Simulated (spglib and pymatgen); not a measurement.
Simulated powder pattern, Cu Kα1, λ = 1.54056 Å (kinematic, ideal powder, no thermal factors, no anomalous dispersion; the 14 strongest lines at most, above 1 %, up to 2θ = 90°):

| 2θ (°) | I/Imax (%) |
|---|---|
| 23.66 | 20 |
| 32.42 | 100 |
| 34.96 | 68 |
| 40.03 | 21 |
| 48.42 | 38 |
| 52.83 | 36 |
| 56.15 | 12 |
| 61.10 | 33 |
| 62.69 | 30 |
| 70.03 | 9.4 |
| 73.84 | 7.8 |
| 78.69 | 7.0 |
| 82.97 | 11 |
| 86.39 | 6.8 |

Q: Pick the candidate that matches the pattern.
(A) SrTiO3, Pm-3m (No. 221), a = b = c = 3.9127 Å, α = β = γ = 90.00°
(B) ZnSO4, F-43m (No. 216), a = b = c = 7.7456 Å, α = β = γ = 90.00°
(C) ZnSnO3, R3c, hexagonal axes (No. 161), a = b = 5.3509 Å, c = 14.2244 Å, α = β = 90.00°, γ = 120.00°
(D) TiZnO3, R-3, hexagonal axes (No. 148), a = b = 5.1292 Å, c = 14.0839 Å, α = β = 90.00°, γ = 120.00°

A: D, TiZnO3, R-3, hexagonal axes (No. 148), a = b = 5.1292 Å, c = 14.0839 Å, α = β = 90.00°, γ = 120.00°

Other candidates: ZnSnO3, DFT-relaxed, Materials Project mp-13334; ZnSO4, DFT-relaxed, Materials Project mp-545756; SrTiO3, DFT-relaxed, Materials Project mp-5229.

Structure: Materials Project mp-14142, relaxed with DFT. By spglib and pymatgen, symprec 0.01 Å.
